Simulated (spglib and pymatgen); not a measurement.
Space group F-43m (No. 216); a = b = c = 6.9612 Å, α = β = γ = 90.00°

| atom | site | symmetry | x | y | z |
|---|---|---|---|---|---|
| Lu | 4d | -43m | 0.7500 | 0.7500 | 0.7500 |
| Cd | 4a | -43m | 0.0000 | 0.0000 | 0.0000 |
| Ni | 16e | .3m | 0.3743 | 0.3743 | 0.3743 |

Question: What layers does a cut along (111) meet, and what is the surface unit cell?

Answer: Surface mesh 4.922 Å × 4.922 Å, angle 120.0°, area 20.98 Å². The stacking repeats (up to a lateral shift) every 4.019 Å. Layers (atoms within 0.1 Å grouped), per mesh:

```tsv
layer	height (Å)	atoms	gap to next (Å)
1	0.00	Ni3	1.50
2	1.50	Cd	0.49
3	2.00	Ni	0.51
4	2.51	Lu	1.51
```

Structure: Materials Project mp-1077095, relaxed with DFT. Worked out with spglib and pymatgen to 0.01 Å.
